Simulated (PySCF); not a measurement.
Delta-SCF ions had no search for a lower state. Excitations are Tamm–Dancoff values on a coarser integration grid. The basis has no diffuse functions, so Rydberg states are missing or too high.

Cartesian coordinates (Å):
```xyz
17

C     -2.1181    -1.7647     0.0898
O     -0.8131    -1.4347     0.5056
Ge    -0.0012     0.0001    -0.0718
Br     0.0688    -0.0182    -2.3782
O     -0.8664     1.4126     0.4827
C     -0.4681     2.7131     0.1148
O      1.6237     0.0370     0.5685
C      2.5747    -0.9453     0.2289
H     -2.3734    -2.7398     0.5300
H     -2.1928    -1.8513    -1.0088
H     -2.8576    -1.0218     0.4343
H      0.5308     2.9631     0.5113
H     -1.1974     3.4191     0.5384
H     -0.4544     2.8465    -0.9816
H      2.2831    -1.9429     0.5993
H      3.5287    -0.6646     0.6991
H      2.7328    -1.0081    -0.8625
```
Charge 0, multiplicity 1.

Problem. Estimate the dipole moment, vertical ionisation energy (Delta-SCF), S1 oscillator strength, total energy, LUMO, S1–T1 gap (TDA), HOMO and HOMO–LUMO gap that ωB97X-D3(BJ)/def2-TZVP // PBE0-D3(BJ)/def2-SVP run with PySCF returns for this input.

Solution. 
- dipole moment: 0.33 D
- vertical ionisation energy (Delta-SCF): 10.73 eV
- S1 oscillator strength: 0.012
- total energy: -4996.7812 Ha
- LUMO: 1.60 eV
- S1–T1 gap (TDA): 0.52 eV
- HOMO: -10.90 eV
- HOMO–LUMO gap: 12.50 eV
